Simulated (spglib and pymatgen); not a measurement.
**YPb₂ in Cmcm**

```cif
data_Pb8Y4
_chemical_formula_sum 'Y4 Pb8'
_space_group_name_H-M_alt 'Cmcm'
_space_group_IT_number 63
_space_group_name_Hall '-C 2c 2'
_cell_length_a 4.54057
_cell_length_b 16.81220
_cell_length_c 4.48446
_cell_angle_alpha 90.000
_cell_angle_beta 90.000
_cell_angle_gamma 90.000
loop_
_space_group_symop_operation_xyz
  'x, y, z'
  '-x, -y, -z'
  '-x, -y, z+1/2'
  'x, y, -z+1/2'
  'x, -y, -z'
  '-x, y, z'
  '-x, y, -z+1/2'
  'x, -y, z+1/2'
  'x+1/2, y+1/2, z'
  '-x+1/2, -y+1/2, -z'
  '-x+1/2, -y+1/2, z+1/2'
  'x+1/2, y+1/2, -z+1/2'
  'x+1/2, -y+1/2, -z'
  '-x+1/2, y+1/2, z'
  '-x+1/2, y+1/2, -z+1/2'
  'x+1/2, -y+1/2, z+1/2'
loop_
_atom_site_label
_atom_site_type_symbol
_atom_site_symmetry_multiplicity
_atom_site_Wyckoff_symbol
_atom_site_fract_x
_atom_site_fract_y
_atom_site_fract_z
_atom_site_occupancy
Y1 Y 4 c 0.00000 0.09745 0.75000 1
Pb1 Pb 4 c 0.00000 0.56569 0.25000 1
Pb2 Pb 4 c 0.00000 0.25208 0.25000 1
```

Decompose the zone-centre vibrations into irreducible representations and say which are IR or Raman active.

Point group mmm, 6 atoms in the primitive cell, 18 modes. Γ = 3Ag + 3B1g + 3B3g + 3B1u + 3B2u + 3B3u. Acoustic: B1u + B2u + B3u. IR active: 2B1u + 2B2u + 2B3u. Raman active: 3Ag + 3B1g + 3B3g. Silent: none. (Labels as in phonopy's character tables, standard setting.)

Structure: Materials Project mp-636614, relaxed with DFT. By spglib and pymatgen, symprec 0.01 Å.
